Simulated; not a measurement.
**Mo2NOF MXene monolayer in a perpendicular field**

What dipole does a perpendicular field induce in the Mo2NOF MXene monolayer? A positive field points along +c.

Method: plane-wave DFT, PBE-D3(BJ), built-in PAW.

**1. Set-up**

The cell holds 5 atoms: 1 F, 2 Mo, 1 N and 1 O. Cell: a = 2.953 Å, b = 2.953 Å, c = 39.820 Å, α = 90.0°, β = 90.0°, γ = 120.0°. Vacuum lies along c.

**2. Relaxation**

The starting cell is a guess, so the in-plane lattice and the atoms are relaxed first, with the slab cut off from its images along the normal.

Input file input.yaml:

```yaml
crystal:
  lattice:
    - [2.953236, 0.0, 0.0]
    - [-1.476618, 2.5575773994, 0.0]
    - [0.0, 0.0, 39.8199344235]
  atoms:
    - { symbol: F, position: [0.3333333333, 0.6666666667, 0.4445009831] }
    - { symbol: Mo, position: [0.6666666667, 0.3333333333, 0.468572009] }
    - { symbol: "N", position: [0.0, 0.0, 0.4978354486] }
    - { symbol: Mo, position: [0.3333333333, 0.6666666667, 0.5270988882] }
    - { symbol: O, position: [0.6666666667, 0.3333333333, 0.5554990169] }
  periodic: [true, true, false]
kpoints:
  mp_grid: { grid: [12, 12, 1] }
hamiltonian:
  xc: pbe
  dispersion: d3bj
scf:
  occupations: { method: fermi_dirac, width: 0.05 }
  convergence: { dr2_threshold: 1.0e-09 }
relax:
  f_tol: 0.004
  max_steps: 90
  cell: {}
output:
  write_potential: true
  write_density: true
  volumetric_format: npy
```

Command:

```sh
$ dft run input.yaml --threads 2 --pin off --max-ram 3072MiB --backend cpu --events-out ev --progress --plain --runs-dir out
```

Numbers of over 12 decimals in the logs are rounded to 6 here.

What it wrote:

```text
Warning: relax.cell: scf.convergence.dr2_threshold = 1e-9 eV is looser than the 2.40460326999e-10 eV advised for a relaxation that steers and ends on the stress (1e-10 eV for each atom of the cell: 5, times the square of relax.cell.stress_2d_tol = 0.05 N/m over 14.4 Å (the atoms' height at the walk's start and 5 Å past either face), 3.467e-2 GPa, over a crystal's default 0.05). What an SCF threshold leaves in a stress goes as its square root, and in the free energy as the threshold itself, and one threshold admits the most on a small cell: [figures from the program's tests cut] Set scf.convergence.dr2_threshold to 2.40460326999e-10 eV or tighter. [rest of the remark cut]
Engine: dft, aarch64-unknown-linux-gnu
Pseudopotentials: kind: paw
Pseudopotential: F, paw, valence charge 7, recommended cutoff 420 eV (normal), F.paw
Pseudopotential: Mo, paw, valence charge 14, recommended cutoff 420 eV (normal), Mo.paw
Pseudopotential: N, paw, valence charge 5, recommended cutoff 420 eV (normal), N.paw
Pseudopotential: O, paw, valence charge 6, recommended cutoff 420 eV (normal), O.paw
Functional definition: PBE
  parameter kappa = 0.804
  parameter beta = 0.066725
  exchange = pbe_x(kappa = kappa, mu = beta*pi^2/3)
  correlation = pbe_c(beta = beta)
Crystal: 5 atoms, lattice volume = 300.765 Å³
Basis set: ecut = 420 eV, 5761 PW (Γ), exchange–correlation on 40×40×540 points (8 copies of the dense FFT grid, shifted against one another)
Bands: 28, of which v1, the nominal top of the filled ones, is band 23 counted from 1 (22 counted from 0)
Symmetry: 6 space group operations
Space group: P3m1 (ITA 156), of the structure as read, at distance tolerance 6.7e-5 Å
k-points: 19 of 144 (time reversal used)
Non-local potential: F, projectors of the file, l = 0: 2, l = 1: 2, l = 2: 1
Non-local potential: Mo, projectors of the file, l = 0: 3, l = 1: 2, l = 2: 2, l = 3: 1
Non-local potential: N, projectors of the file, l = 0: 2, l = 1: 2, l = 2: 1
Non-local potential: O, projectors of the file, l = 0: 2, l = 1: 2, l = 2: 1
PAW form: soft (Blöchl's): semilocal exchange-correlation on the pseudo side does not see the compensation charge
PAW one-centre angular grid: F, 110 points (default); XC on 64 Gauss nodes
PAW one-centre angular grid: Mo, 590 points (default); XC on 64 Gauss nodes
PAW one-centre angular grid: N, 110 points (default); XC on 64 Gauss nodes
PAW one-centre angular grid: O, 110 points (default); XC on 64 Gauss nodes
Initial density: superposition of atomic densities (neutral atoms: chi_scale 0, normalization atom), corrected by the library's trained network
Initial wavefunctions: pseudopotential atomic-orbital guess
Functional: x = pbe(κ = 0.804, μ = 0.219515), c = pbe(β = 0.066725)
SCF iter   1: F=—  HF=-11670.450665 eV  |F-HF|=—  |Δ(HF+E_count)|=         —  Δρ=5.04e-3  dr2=9.46e-2  ethr=1.77e-3  ⟨swp⟩=13.9  Hψ=4363  notcnv=0
preconditioner: auto → LDOS  [metal: Δε(μ)=0.064 eV  Ē_g=9.403 eV  σ=0.050 eV  W_gap=0.29  n_scr=24 (ndim 8)  ℏωp=11.3 eV  f_vac=0.817  D(μ)=5.25/eV (n_scr^D=22)  β→1.0]
SCF iter   2: F=—  HF=-11670.442227 eV  |F-HF|=—  |Δ(HF+E_count)|=   8.44e-3  Δρ=2.60e-3  dr2=1.83e-2  ethr=2.06e-4  ⟨swp⟩=4.5  Hψ=1543  notcnv=0
SCF iter   3: F=—  HF=-11670.440557 eV  |F-HF|=—  |Δ(HF+E_count)|=   1.67e-3  Δρ=1.41e-3  dr2=1.03e-2  ethr=3.97e-5  ⟨swp⟩=3.4  Hψ=1373  notcnv=0
SCF iter   4: F=—  HF=-11670.439812 eV  |F-HF|=—  |Δ(HF+E_count)|=   7.45e-4  Δρ=4.97e-4  dr2=8.28e-4  ethr=2.23e-5  ⟨swp⟩=3.3  Hψ=983  notcnv=0
SCF iter   5: F=—  HF=-11670.439931 eV  |F-HF|=—  |Δ(HF+E_count)|=   1.19e-4  Δρ=1.77e-4  dr2=1.83e-4  ethr=1.80e-6  ⟨swp⟩=3.4  Hψ=1280  notcnv=0
SCF iter   6: F=—  HF=-11670.440006 eV  |F-HF|=—  |Δ(HF+E_count)|=   7.48e-5  Δρ=4.32e-5  dr2=1.78e-5  ethr=3.97e-7  ⟨swp⟩=3.2  Hψ=1094  notcnv=0
SCF iter   7: F=—  HF=-11670.440033 eV  |F-HF|=—  |Δ(HF+E_count)|=   2.75e-5  Δρ=2.62e-5  dr2=9.71e-6  ethr=3.86e-8  ⟨swp⟩=3.5  Hψ=1164  notcnv=0
SCF iter   8: F=—  HF=-11670.440037 eV  |F-HF|=—  |Δ(HF+E_count)|=   3.16e-6  Δρ=9.77e-6  dr2=1.45e-6  ethr=2.11e-8  ⟨swp⟩=1.5  Hψ=589  notcnv=0
SCF iter   9: F=—  HF=-11670.440093 eV  |F-HF|=—  |Δ(HF+E_count)|=   5.69e-5  Δρ=3.37e-6  dr2=7.58e-8  ethr=3.15e-9  ⟨swp⟩=2.9  Hψ=972  notcnv=0
SCF iter  10: F=—  HF=-11670.440094 eV  |F-HF|=—  |Δ(HF+E_count)|=   2.18e-7  Δρ=1.72e-6  dr2=2.13e-8  ethr=1.65e-10  ⟨swp⟩=3.9  Hψ=1343  notcnv=0
SCF iter  11: F=-11670.440094 eV  HF=-11670.440094 eV  |F-HF|=4.36e-8  |Δ(HF+E_count)|=   7.28e-8  Δρ=3.41e-7  dr2=7.07e-10  ethr=2.17e-12  ⟨swp⟩=13.1  Hψ=5707  notcnv=0
SCF 1 converged in 11 iterations: F = -11670.440094 eV  dr2 = 7.07e-10
  greatest PAW one-centre occupation: 0.998 electrons in one spin orbital (limit 2), on the Mo atom at site 1 (counted from 0), in its partial waves of l = 0
relax step   1: F+E_penalty+E_count = -11670.44009374 eV  Δ(F+E_penalty+E_count) = +0.000e0 eV  max|allowed force component| = 7.290e0 eV/Å  Δτ_max = 0.0000 Å  P = +29.549 N/m  Ω = 300.765 Å³  fix = [c, alpha, beta]  reactions: c +0.000 N/m  (11 SCF iters, accepted)
Crystal: 5 atoms, lattice volume = 311.062 Å³
Basis set: ecut = 420 eV, 5905 PW (Γ), exchange–correlation on 40×40×540 points (8 copies of the dense FFT grid, shifted against one another)
Initial density: handed on by an earlier stage of this run
Initial wavefunctions: those handed on with the density
iter 1 solved again at ethr=1.55e-3 eV; its pass at ethr=3.10e-3 eV (dr2=7.11e-1 eV) is discarded
SCF iter   1: F=—  HF=-11672.120368 eV  |F-HF|=—  |Δ(HF+E_count)|=         —  Δρ=9.87e-3  dr2=7.20e-1  ethr=1.55e-3  ⟨swp⟩=1.9  Hψ=4115  notcnv=0
preconditioner: auto → LDOS  [metal: Δε(μ)=0.068 eV  Ē_g=8.915 eV  σ=0.050 eV  W_gap=0.32  n_scr=24 (ndim 8)  ℏωp=11.1 eV  f_vac=0.814  D(μ)=4.24/eV (n_scr^D=18)  β→1.0]
SCF iter   2: F=—  HF=-11672.007853 eV  |F-HF|=—  |Δ(HF+E_count)|=   1.13e-1  Δρ=5.44e-3  dr2=6.90e-2  ethr=1.55e-3  ⟨swp⟩=3.4  Hψ=1216  notcnv=0
SCF iter   3: F=—  HF=-11671.996064 eV  |F-HF|=—  |Δ(HF+E_count)|=   1.18e-2  Δρ=1.51e-3  dr2=8.99e-3  ethr=1.50e-4  ⟨swp⟩=3.3  Hψ=1371  notcnv=0
SCF iter   4: F=—  HF=-11671.994874 eV  |F-HF|=—  |Δ(HF+E_count)|=   1.19e-3  Δρ=6.41e-4  dr2=1.86e-3  ethr=1.95e-5  ⟨swp⟩=3.3  Hψ=1257  notcnv=0
SCF iter   5: F=—  HF=-11671.994955 eV  |F-HF|=—  |Δ(HF+E_count)|=   8.12e-5  Δρ=3.09e-4  dr2=5.80e-4  ethr=4.04e-6  ⟨swp⟩=2.7  Hψ=978  notcnv=0
SCF iter   6: F=—  HF=-11671.994938 eV  |F-HF|=—  |Δ(HF+E_count)|=   1.69e-5  Δρ=8.17e-5  dr2=4.76e-5  ethr=1.26e-6  ⟨swp⟩=3.3  Hψ=1065  notcnv=0
[...]
[... from here on, the SCF cycles and remarks between the steps are left out ...]
relax step   4: F+E_penalty+E_count = -11672.75089702 eV  Δ(F+E_penalty+E_count) = -2.728e-1 eV  max|allowed force component| = 1.099e0 eV/Å  Δτ_max = 0.1920 Å  P = -7.144 N/m  Ω = 297.733 Å³  energy of the carried Pulay correction = +1.999e-3 eV  fix = [c, alpha, beta]  reactions: c -0.000 N/m  (10 SCF iters, accepted)
relax step   5: F+E_penalty+E_count = -11672.93916028 eV  Δ(F+E_penalty+E_count) = -1.883e-1 eV  max|allowed force component| = 1.451e0 eV/Å  Δτ_max = 0.1967 Å  P = -5.936 N/m  Ω = 279.114 Å³  energy of the carried Pulay correction = +1.473e-2 eV  fix = [c, alpha, beta]  reactions: c -0.000 N/m  (10 SCF iters, accepted)
relax step   6: F+E_penalty+E_count = -11673.04089753 eV  Δ(F+E_penalty+E_count) = -1.017e-1 eV  max|allowed force component| = 9.048e-1 eV/Å  Δτ_max = 0.0882 Å  P = -2.704 N/m  Ω = 268.796 Å³  energy of the carried Pulay correction = +2.215e-2 eV  fix = [c, alpha, beta]  reactions: c -0.000 N/m  (9 SCF iters, accepted)
relax step   7: F+E_penalty+E_count = -11673.07343100 eV  Δ(F+E_penalty+E_count) = -3.253e-2 eV  max|allowed force component| = 5.506e-1 eV/Å  Δτ_max = 0.0838 Å  P = +2.755 N/m  Ω = 265.765 Å³  energy of the carried Pulay correction = +2.438e-2 eV  fix = [c, alpha, beta]  reactions: c +0.000 N/m  (9 SCF iters, accepted)
relax step   8: F+E_penalty+E_count = -11673.08221252 eV  Δ(F+E_penalty+E_count) = -8.782e-3 eV  max|allowed force component| = 1.227e-1 eV/Å  Δτ_max = 0.0193 Å  P = -0.610 N/m  Ω = 268.497 Å³  energy of the carried Pulay correction = +2.237e-2 eV  fix = [c, alpha, beta]  reactions: c -0.000 N/m  (8 SCF iters, accepted)
relax step   9: F+E_penalty+E_count = -11673.08355873 eV  Δ(F+E_penalty+E_count) = -1.346e-3 eV  max|allowed force component| = 2.865e-2 eV/Å  Δτ_max = 0.0065 Å  P = +0.010 N/m  Ω = 267.936 Å³  energy of the carried Pulay correction = +2.278e-2 eV  fix = [c, alpha, beta]  reactions: c +0.000 N/m  (7 SCF iters, accepted)
relax step  10: F+E_penalty+E_count = -11673.08361451 eV  Δ(F+E_penalty+E_count) = -5.578e-5 eV  max|allowed force component| = 1.436e-3 eV/Å  Δτ_max = 0.0015 Å  P = +0.007 N/m  Ω = 267.903 Å³  energy of the carried Pulay correction = +2.280e-2 eV  fix = [c, alpha, beta]  reactions: c +0.000 N/m  (7 SCF iters, accepted)
relax step  11: F+E_penalty+E_count = -11673.07159186 eV  Δ(F+E_penalty+E_count) = +1.202e-2 eV  max|allowed force component| = 5.389e-4 eV/Å  Δτ_max = 0.0000 Å  P = -0.365 N/m  Ω = 267.903 Å³  fix = [c, alpha, beta]  reactions: c -0.000 N/m  stress off target by 3.65e-1 N/m on what of the cell is left free  SCF on the basis re-selected at this cell (its energy is not comparable with the rows above)  (6 SCF iters)
relax step  12: F+E_penalty+E_count = -11673.07211135 eV  Δ(F+E_penalty+E_count) = -5.195e-4 eV  max|allowed force component| = 2.428e-3 eV/Å  Δτ_max = 0.0020 Å  P = -0.031 N/m  Ω = 267.433 Å³  energy of the carried Pulay correction = +3.705e-4 eV  fix = [c, alpha, beta]  reactions: c -0.000 N/m  (7 SCF iters, accepted)
iter 1 solved again at ethr=8.86e-8 eV; its pass at ethr=3.10e-3 eV (dr2=4.08e-5 eV) is discarded
SCF iter   1: F=—  HF=-11673.071517 eV  |F-HF|=—  |Δ(HF+E_count)|=         —  Δρ=9.18e-6  dr2=4.19e-8  ethr=8.86e-8  ⟨swp⟩=7.9  Hψ=7797  notcnv=0
preconditioner: auto → LDOS  [metal: Δε(μ)=0.125 eV  Ē_g=9.681 eV  σ=0.050 eV  W_gap=0.50  n_scr=24 (ndim 8)  ℏωp=12.4 eV  f_vac=0.790  D(μ)=2.69/eV (n_scr^D=16)  β→1.0]
SCF iter   2: F=—  HF=-11673.071679 eV  |F-HF|=—  |Δ(HF+E_count)|=   1.62e-4  Δρ=4.88e-6  dr2=4.09e-8  ethr=9.11e-11  ⟨swp⟩=5.3  Hψ=2047  notcnv=0
SCF iter   3: F=-11673.071679 eV  HF=-11673.071679 eV  |F-HF|=9.08e-9  |Δ(HF+E_count)|=   2.14e-8  Δρ=7.68e-7  dr2=5.76e-10  ethr=2.17e-12  ⟨swp⟩=18.6  Hψ=6674  notcnv=0
SCF 13 converged in 3 iterations: F = -11673.071679 eV  dr2 = 5.76e-10
relax step  13: F+E_penalty+E_count = -11673.07167897 eV  Δ(F+E_penalty+E_count) = +4.324e-4 eV  max|allowed force component| = 2.412e-3 eV/Å  Δτ_max = 0.0000 Å  P = -0.039 N/m  Ω = 267.433 Å³  fix = [c, alpha, beta]  reactions: c -0.000 N/m  stress off target by 3.95e-2 N/m on what of the cell is left free  SCF on the basis re-selected at this cell (its energy is not comparable with the rows above)  (3 SCF iters)
basis re-selected at this cell: Δ(F+E_penalty+E_count) = +4.324e-4 eV, ΔP = -0.009 N/m vs the last step (what re-selecting the basis moved, of the pressure what is left beyond the Pulay correction that the steps carried, after the strain that the cell walked since its last selection, with what the two solves' SCF thresholds leave and, on support functions, any second-order correction that the steps lacked; it is no m [...]
WARN: The output density's exchange-correlation potential varies sharply where the density is thin. Do not read a vacuum level from v_tot or v_xc, or from such a field of the output density. On a cell that repeats whose density bears no net charge and no dipole along the vacuum's axis use v_es (v_loc + v_h of the components); under efield.dipole_correction with no amplitude use v_es + v_field, which holds any externa [...]
SCF converged after 3 iterations
Free energy (F): -11673.071679 eV
Harris-Foulkes:  -11673.071679 eV  (|F-HF|=9.08e-9)
Internal energy: -11673.050213 eV  (E = F + TS)
E sigma→0 (E₀):  -11673.060946 eV
Entropy (-TS):   -0.021466 eV (-4.293 meV/atom)
Fermi energy:    -6.481223 eV
--- Per-component energies (eV) ---
  E_band       = -1211.278606
  E_kinetic    = 1397.418868
  E_local      = -222319.343713  (includes V_loc(G=0)·N_el)
  E_nonlocal   = 452.629739
  E_hartree    = 110198.235353
  E_xc         = -580.727178
  E_vxc        = -731.148997  (∫ρ·V_xc dr)
  E_paw        = -6887.364130  (= ΣΔE_a)
  E_vpaw       = -407.312581  (= ΣTr[D̂ρ^β])
  E_aug_tail   = 0.004644  (compensation charges beyond the density's cutoff)
  E_ewald      = 106067.415451
  E_disp       = -1.319249  (pairwise vdW)
  E_smearing   = -0.021466  (= −TS)
  E_closure    = -0.000000  (closes the sum)
  Σ components = -11673.071679   (vs F -11673.071679, Δ=0.00e0)
--- Forces (eV/Å), atoms counted from 1 ---
  atom   1  F     -0.00000000     0.00000000    -0.00240933
  atom   2  Mo     0.00000000     0.00000000     0.00121347
  atom   3  N      0.00000000     0.00000000    -0.00231987
  atom   4  Mo     0.00000000    -0.00000000     0.00137515
  atom   5  O      0.00000000    -0.00000000     0.00215397
  max |Σ_I F_I| component: 1.34e-5 eV/Å
--- 2D stress c σ (N/m, compression-positive) ---
       -0.039471      -0.000000      -0.000000
       -0.000000      -0.039471      -0.000000
       -0.000000      -0.000000      -0.000000
  P = ½ c Tr σ = -0.0395 N/m
--- Band table (eV; the first three rows and the last of 19) ---
  k-point 0: bands = [... 19 lower, -9.6712, -8.4664, -7.2378, -7.2378, -6.8120, -6.5227, -6.5227, -4.8206, ... 1 higher]
  k-point 1: bands = [... 19 lower, -9.7486, -8.3768, -7.5253, -7.2248, -6.8079, -6.5413, -6.3645, -4.7854, ... 1 higher]
  k-point 2: bands = [... 19 lower, -9.9236, -8.5650, -7.6804, -7.0632, -6.9339, -6.3796, -6.0586, -4.4599, ... 1 higher]
  k-point 18: bands = [... 19 lower, -10.7615, -7.5134, -6.7613, -6.3331, -6.2337, -5.1657, -4.9709, -3.4765, ... 1 higher]
  the weakly bound empty levels are not read free of the cell's end (no_gap_told)
--- Relaxed structure (11 steps of the walk, 11 accepted, 2 SCFs on fresh bases) ---
  F+E_penalty+E_count = -11673.07167897 eV   max|allowed force component| = 2.412e-3 eV/Å   (the final SCF, on the basis selected at the relaxed cell)
  cell:  # Å, volume = 267.4326 Å³
    - [2.784784, 0, 0]
    - [-1.392392, 2.411694, 0]
    - [0, 0, 39.8199344235]
  atoms:
    - { symbol: F, position: [0.333333, 0.666667, 0.425624] }
    - { symbol: Mo, position: [0.666667, 0.333333, 0.463747] }
    - { symbol: N, position: [8.250106886332024e-19, 0, 0.498166] }
    - { symbol: Mo, position: [0.333333, 0.666667, 0.537240] }
    - { symbol: O, position: [0.666667, 0.333333, 0.568730] }
```

Run time: 1.7 min. Hardware: 2 threads of Arm Neoverse V2, shared host; peak memory 0.55 GiB.

This run has no spin polarisation, although Mo can carry a moment.

The steps of the relaxation:

```
step  energy less that of the first step (eV)  largest force component (eV/Å)  volume (Å³)
   1                                   0.0000                          7.2903       300.77
   2                                  -1.5549                          3.0922       311.06
   3                                  -2.0380                          0.9549       307.87
   4                                  -2.3108                          1.0993       297.73
   5                                  -2.4991                          1.4510       279.11
   6                                  -2.6008                          0.9048       268.80
   7                                  -2.6333                          0.5506       265.76
   8                                  -2.6421                          0.1227       268.50
   9                                  -2.6435                          0.0286       267.94
  10                                  -2.6435                          0.0014       267.90
 11*                                  -2.6315                          0.0005       267.90
  12                                  -2.6320                          0.0024       267.43
 13*                                  -2.6316                          0.0024       267.43
```

Relaxation steps marked * repeat the geometry before them on a plane-wave basis chosen anew for their cell, so energy and pressure can jump there.

Forces are held to the 6 operations that the run works with; a distortion that breaks them can't arise in this run.

```
cell as run  before  after  change
      a (Å)   2.953  2.785  -5.7 %
      b (Å)   2.953  2.785  -5.7 %
```

The atoms that moved most (Å, along periodic axes as changes of fractional coordinates times the final cell, across vacuum about the mean position):

```
atom     dx     dy      dz  length
  F1  0.000  0.000  -0.752   0.752
  O5  0.000  0.000   0.527   0.527
 Mo4  0.000  0.000   0.404   0.404
 Mo2  0.000  0.000  -0.192   0.192
  N3  0.000  0.000   0.013   0.013
```

Final coordinates:

```xyz
5
Lattice="2.7848 0.0000 0.0000 -1.3924 2.4117 0.0000 0.0000 0.0000 39.8199" Properties=species:S:1:pos:R:3
F     0.0000    1.6078   16.9483
Mo    1.3924    0.8039   18.4664
N     0.0000    0.0000   19.8369
Mo    0.0000    1.6078   21.3929
O     1.3924    0.8039   22.6468
```

Numbers from this step:

```
energy at zero smearing : -11673.0609 eV
```

The lattice constant a goes from 2.953 to 2.785 Å.

[end of part 1 of 2]

[Logs are printed without paths, hosts, clocks, repeated set-up lines and the standing remarks that a program may print on its own settings, such as how far it seeks lower states.]

[Hosts, paths, dates, database ids (printed as entryN), source tags and the programs' standing remarks are cut or masked in the printed files.]

[Maps of the electrostatic potential energy from the program leave out the sawtooth potential of an applied field or a dipole correction, so their vacuum need not be flat; planar profiles and work functions include it.]
